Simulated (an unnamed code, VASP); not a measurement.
# Te4MoW (2H-MoTe2 under 2H-WTe2, AA') in two plane-wave programs

Wanted: the spread between two codes on one cell, functional and k mesh. The structure shown is the start of the unnamed-code relaxation below; VASP solves that cell, so the two are compared at the walk's first step.

Method: plane waves, with VASP 6.6.1 beside it; PBE with D3(BJ), in the unnamed code.

## Step 1: The structure

The cell holds 6 atoms: 4 Te, 1 Mo and 1 W. Its edges and angles: a = 3.550 Å, b = 3.550 Å, c = 53.158 Å, α = 90.0°, β = 90.0°, γ = 120.0°. Vacuum lies along c.

## Step 2: unnamed code: relaxation, PBE with D3(BJ)

The unnamed code runs on its default PAW (the set named soft_2) files.

The two programs are compared at the cell with which this relaxation starts, whose forces are those of its first step.

input.yaml reads:

```yaml
crystal:
  lattice:
    - [3.55, 0.0, 0.0]
    - [-1.775, 3.0743901834, 0.0]
    - [0.0, 0.0, 53.1577344721]
  atoms:
    - { symbol: Te, position: [0.3333333333, 0.6666666667, 0.3959912929] }
    - { symbol: Mo, position: [0.0, 0.0, 0.431490385] }
    - { symbol: Te, position: [0.3333333333, 0.6666666667, 0.4669894772] }
    - { symbol: Te, position: [0.0, 0.0, 0.5290688723] }
    - { symbol: W, position: [0.3333333333, 0.6666666667, 0.5665387897] }
    - { symbol: Te, position: [0.0, 0.0, 0.6040087071] }
  periodic: [true, true, false]
kpoints:
  mp_grid: { grid: [12, 12, 1] }
hamiltonian:
  xc: pbe
  dispersion: d3bj
scf:
  occupations: { method: fermi_dirac, width: 0.05 }
  convergence: { dr2_threshold: 1.0e-09 }
relax:
  f_tol: 0.004
  max_steps: 90
  cell: {}
output:
  write_potential: true
  write_density: true
  volumetric_format: npy
```

Run with:

```bash
$ dft run input.yaml --threads 4 --pin off --max-ram 6144MiB --backend cpu --events-out ev --progress --plain --runs-dir out
```

Numbers of over 12 decimals in the logs are rounded to 6 here.

Output:

```text
Warning: relax.cell: scf.convergence.dr2_threshold = 1e-9 eV is looser than the 1.3530939749e-10 eV advised for a relaxation that steers and ends on the stress (1e-10 eV for each atom of the cell: 6, times the square of relax.cell.stress_2d_tol = 0.05 N/m over 21.1 Å (the atoms' height at the walk's start and 5 Å past either face), 2.374e-2 GPa, over a crystal's default 0.05). What an SCF threshold leaves in a stress goes as its square root, and in the free energy as the threshold itself, and one threshold admits the most on a small cell: [figures from the program's tests cut] Set scf.convergence.dr2_threshold to 1.3530939749e-10 eV or tighter. [rest of the remark cut]
Engine: dft, x86_64-unknown-linux-gnu
Pseudopotentials: kind: paw
Pseudopotential: Te, paw, valence charge 16, recommended cutoff 420 eV (normal), Te.paw
Pseudopotential: Mo, paw, valence charge 14, recommended cutoff 420 eV (normal), Mo.paw
Pseudopotential: W, paw, valence charge 14, recommended cutoff 420 eV (normal), W.paw
Functional definition: PBE
  parameter kappa = 0.804
  parameter beta = 0.066725
  exchange = pbe_x(kappa = kappa, mu = beta*pi^2/3)
  correlation = pbe_c(beta = beta)
Crystal: 6 atoms, lattice volume = 580.168 Å³
Basis set: ecut = 420 eV, 11247 PW (Γ), exchange–correlation on 48×48×720 points (8 copies of the dense FFT grid, shifted against one another)
Bands: 56, of which v1, the nominal top of the filled ones, is band 46 counted from 1 (45 counted from 0)
Symmetry: 6 space group operations
Space group: P3m1 (ITA 156), of the structure as read, at distance tolerance 8.3e-5 Å
k-points: 19 of 144 (time reversal used)
Non-local potential: Te, projectors of the file, l = 0: 2, l = 1: 2, l = 2: 2, l = 3: 2
Non-local potential: Mo, projectors of the file, l = 0: 3, l = 1: 2, l = 2: 2, l = 3: 1
Non-local potential: W, projectors of the file, l = 0: 3, l = 1: 2, l = 2: 2, l = 3: 1
PAW form: soft (Blöchl's): semilocal exchange-correlation on the pseudo side does not see the compensation charge
PAW one-centre angular grid: Te, 590 points (default); XC on 64 Gauss nodes
PAW one-centre angular grid: Mo, 590 points (default); XC on 64 Gauss nodes
PAW one-centre angular grid: W, 590 points (default); XC on 64 Gauss nodes
Initial density: superposition of atomic densities (neutral atoms: chi_scale 0, normalization atom), corrected by the library's trained network
Initial wavefunctions: pseudopotential atomic-orbital guess
Functional: x = pbe(κ = 0.804, μ = 0.219515), c = pbe(β = 0.066725)
SCF iter   1: F=—  HF=-43263.853127 eV  |F-HF|=—  |Δ(HF+E_count)|=         —  Δρ=2.46e-3  dr2=1.66e-1  ethr=1.77e-3  ⟨swp⟩=18.0  Hψ=6915  notcnv=0
preconditioner: auto → Resta (q_TF=auto, 2.007 Å⁻¹)  ε∞=2.7  [insulator: Δε(μ)=0.746 eV  Ē_g=7.007 eV  σ=0.050 eV  W_gap=1.00  n_scr=32 (ndim 8)  ℏωp=9.2 eV  f_vac=0.717  D(μ)=0.00/eV (n_scr^D=0)  ε∞_Penn≈2.7  vacuum switching on, ρ_ref=3.6e-3 e/Å³]
SCF iter   2: F=—  HF=-43263.876757 eV  |F-HF|=—  |Δ(HF+E_count)|=   2.36e-2  Δρ=2.45e-3  dr2=4.74e-1  ethr=1.80e-4  ⟨swp⟩=4.5  Hψ=2157  notcnv=0  defer=29  recentre
SCF iter   3: F=—  HF=-43263.845961 eV  |F-HF|=—  |Δ(HF+E_count)|=   3.08e-2  Δρ=1.61e-3  dr2=3.80e-2  ethr=1.80e-4  ⟨swp⟩=4.4  Hψ=1772  notcnv=0  defer=27
SCF iter   4: F=—  HF=-43263.849588 eV  |F-HF|=—  |Δ(HF+E_count)|=   3.63e-3  Δρ=7.20e-4  dr2=2.13e-2  ethr=4.13e-5  ⟨swp⟩=2.4  Hψ=1677  notcnv=0  defer=28
SCF iter   5: F=—  HF=-43263.849120 eV  |F-HF|=—  |Δ(HF+E_count)|=   4.68e-4  Δρ=3.16e-4  dr2=6.29e-4  ethr=2.31e-5  ⟨swp⟩=2.2  Hψ=1286  notcnv=0  defer=28
SCF iter   6: F=—  HF=-43263.849278 eV  |F-HF|=—  |Δ(HF+E_count)|=   1.58e-4  Δρ=1.83e-4  dr2=5.62e-4  ethr=6.83e-7  ⟨swp⟩=3.5  Hψ=1918  notcnv=0  defer=28
SCF iter   7: F=—  HF=-43263.849300 eV  |F-HF|=—  |Δ(HF+E_count)|=   2.18e-5  Δρ=6.96e-5  dr2=8.96e-5  ethr=6.11e-7  ⟨swp⟩=2.4  Hψ=1279  notcnv=0  defer=28
SCF iter   8: F=—  HF=-43263.849328 eV  |F-HF|=—  |Δ(HF+E_count)|=   2.76e-5  Δρ=3.30e-5  dr2=6.70e-6  ethr=9.74e-8  ⟨swp⟩=3.0  Hψ=1515  notcnv=0  defer=28
SCF iter   9: F=—  HF=-43263.849396 eV  |F-HF|=—  |Δ(HF+E_count)|=   6.85e-5  Δρ=3.02e-5  dr2=1.98e-5  ethr=7.28e-9  ⟨swp⟩=3.2  Hψ=2009  notcnv=0  defer=28
SCF iter  10: F=—  HF=-43263.849395 eV  |F-HF|=—  |Δ(HF+E_count)|=   9.13e-7  Δρ=1.82e-5  dr2=1.06e-5  ethr=7.28e-9  ⟨swp⟩=3.1  Hψ=1606  notcnv=0  defer=28
[...]
SCF iter   1: F=—  HF=-43264.398049 eV  |F-HF|=—  |Δ(HF+E_count)|=         —  Δρ=1.95e-5  dr2=3.00e-7  ethr=5.15e-8  ⟨swp⟩=7.5  Hψ=12355  notcnv=0
preconditioner: auto → Resta (q_TF=auto, 2.016 Å⁻¹)  ε∞=2.6  [insulator: Δε(μ)=0.956 eV  Ē_g=7.497 eV  σ=0.050 eV  W_gap=1.00  n_scr=34 (ndim 8)  ℏωp=9.4 eV  f_vac=0.726  D(μ)=0.00/eV (n_scr^D=0)  ε∞_Penn≈2.6  vacuum switching on, ρ_ref=4.1e-3 e/Å³]
SCF iter   2: F=—  HF=-43264.398101 eV  |F-HF|=—  |Δ(HF+E_count)|=   5.16e-5  Δρ=9.83e-6  dr2=7.97e-8  ethr=3.26e-10  ⟨swp⟩=4.0  Hψ=3011  notcnv=0
SCF iter   3: F=—  HF=-43264.398101 eV  |F-HF|=—  |Δ(HF+E_count)|=   1.10e-7  Δρ=2.49e-6  dr2=7.30e-8  ethr=8.66e-11  ⟨swp⟩=3.0  Hψ=2122  notcnv=0
SCF iter   4: F=—  HF=-43264.398101 eV  |F-HF|=—  |Δ(HF+E_count)|=   3.65e-9  Δρ=1.35e-6  dr2=2.03e-8  ethr=7.94e-11  ⟨swp⟩=3.0  Hψ=1732  notcnv=0
SCF iter   5: F=—  HF=-43264.398101 eV  |F-HF|=—  |Δ(HF+E_count)|=  2.69e-10  Δρ=4.89e-7  dr2=3.26e-9  ethr=2.21e-11  ⟨swp⟩=2.8  Hψ=1424  notcnv=0
SCF iter   6: F=-43264.398101 eV  HF=-43264.398101 eV  |F-HF|=5.82e-11  |Δ(HF+E_count)|=  6.48e-10  Δρ=1.86e-7  dr2=1.53e-10  ethr=1.09e-12  ⟨swp⟩=16.3  Hψ=9517  notcnv=0
SCF 6 converged in 6 iterations: F = -43264.398101 eV  dr2 = 1.53e-10
relax step   6: F+E_penalty+E_count = -43264.39810080 eV  Δ(F+E_penalty+E_count) = +8.248e-4 eV  max|allowed force component| = 8.715e-4 eV/Å  Δτ_max = 0.0000 Å  P = -0.016 N/m  Ω = 564.890 Å³  fix = [c, alpha, beta]  reactions: c -0.000 N/m  stress off target by 1.61e-2 N/m on what of the cell is left free  SCF on the basis re-selected at this cell (its energy is not comparable with the rows above)  (6 SCF iters)
basis re-selected at this cell: Δ(F+E_penalty+E_count) = +8.248e-4 eV, ΔP = +0.003 N/m vs the last step (what re-selecting the basis moved, of the pressure what is left beyond the Pulay correction that the steps carried, after the strain that the cell walked since its last selection, with what the two solves' SCF thresholds leave and, on support functions, any second-order correction that the steps lacked; it is no m [...]
WARN: The output density's exchange-correlation potential varies sharply where the density is thin. Do not read a vacuum level from v_tot or v_xc, or from such a field of the output density. On a cell that repeats whose density bears no net charge and no dipole along the vacuum's axis use v_es (v_loc + v_h of the components); under efield.dipole_correction with no amplitude use v_es + v_field, which holds any externa [...]
SCF converged after 6 iterations
Free energy (F): -43264.398101 eV
Harris-Foulkes:  -43264.398101 eV  (|F-HF|=5.82e-11)
Internal energy: -43264.398091 eV  (E = F + TS)
E sigma→0 (E₀):  -43264.398096 eV
Entropy (-TS):   -0.000010 eV (-0.002 meV/atom)
Fermi energy:    -4.185652 eV
--- Per-component energies (eV) ---
  E_band       = -2766.574298
  E_kinetic    = 1618.570068
  E_local      = -650310.545915  (includes V_loc(G=0)·N_el)
  E_nonlocal   = -1094.611386
  E_hartree    = 324849.378060
  E_xc         = -949.138994
  E_vxc        = -886.641067  (∫ρ·V_xc dr)
  E_paw        = -30415.472166  (= ΣΔE_a)
  E_vpaw       = -1792.099898  (= ΣTr[D̂ρ^β])
  E_aug_tail   = -0.000704  (compensation charges beyond the density's cutoff)
  E_ewald      = 313040.242864
  E_disp       = -2.819917  (pairwise vdW)
  E_smearing   = -0.000010  (= −TS)
  E_closure    = 0.000000  (closes the sum)
  Σ components = -43264.398101   (vs F -43264.398101, Δ=0.00e0)
--- Forces (eV/Å), atoms counted from 1 ---
  atom   1  Te     0.00000000    -0.00000000     0.00014225
  atom   2  Mo     0.00000000     0.00000000    -0.00087177
  atom   3  Te     0.00000000    -0.00000000    -0.00058448
  atom   4  Te     0.00000000     0.00000000     0.00023993
  atom   5  W      0.00000000    -0.00000000     0.00026675
  atom   6  Te     0.00000000     0.00000000     0.00080575
  max |Σ_I F_I| component: 1.57e-6 eV/Å
--- 2D stress c σ (N/m, compression-positive) ---
       -0.016053       0.000000      -0.000000
       -0.000000      -0.016053      -0.000000
       -0.000000      -0.000000      -0.000000
  P = ½ c Tr σ = -0.0161 N/m
--- Band table (eV; the first three rows and the last of 19) ---
  k-point 0: bands = [... 42 lower, -5.5001, -5.5001, -5.4934, -4.6318, -1.6664, -1.6664, -1.4991, -1.4991, ... 6 higher]
  k-point 1: bands = [... 42 lower, -5.6297, -5.5119, -5.4380, -4.6849, -2.0464, -1.9177, -1.8295, -1.7500, ... 6 higher]
  k-point 2: bands = [... 42 lower, -5.8555, -5.5750, -5.4806, -5.0343, -2.7813, -2.6017, -2.4579, -2.1759, ... 6 higher]
  k-point 18: bands = [... 42 lower, -6.6148, -6.6054, -4.8733, -4.6540, -3.6130, -3.4504, -3.2177, -2.5192, ... 6 higher]
  the weakly bound empty levels are not read free of the cell's end (no_gap_told)
--- Relaxed structure (5 steps of the walk, 5 accepted, 1 SCFs on fresh bases) ---
  F+E_penalty+E_count = -43264.39810080 eV   max|allowed force component| = 8.715e-4 eV/Å   (the final SCF, on the basis selected at the relaxed cell)
  cell:  # Å, volume = 564.8902 Å³
    - [3.502946, -1.741342705945975e-18, 0]
    - [-1.751473, 3.033640, 0]
    - [0, 0, 53.1577344721]
  atoms:
    - { symbol: Te, position: [0.333333, 0.666667, 0.400362] }
    - { symbol: Mo, position: [5.0243112341202606e-18, -2.7755575615628914e-17, 0.434513] }
    - { symbol: Te, position: [0.333333, 0.666667, 0.468684] }
    - { symbol: Te, position: [1.387816168389746e-19, -2.7755575615628914e-17, 0.529152] }
    - { symbol: W, position: [0.333333, 0.666667, 0.563523] }
    - { symbol: Te, position: [-1.0232877962341203e-17, -2.7755575615628914e-17, 0.597853] }
```

Wall time 5.2 min (4 threads of Intel Xeon at 2.50GHz (Skylake/Cascade Lake), shared host); peak memory 1.3 GiB.

(Part 1 of 2 ends here.)

[Lines on the potential files, build, host, timing and source positions are cut from VASP's logs without a mark.]

[Logs are printed without paths, hosts, clocks, repeated set-up lines and the standing remarks that a program may print on its own settings, such as how far it seeks lower states.]

[Hosts, paths, dates, database ids (printed as entryN), source tags and the programs' standing remarks are cut or masked in the printed files.]

[VASP runs that did not converge can be left out without a line of their own.]
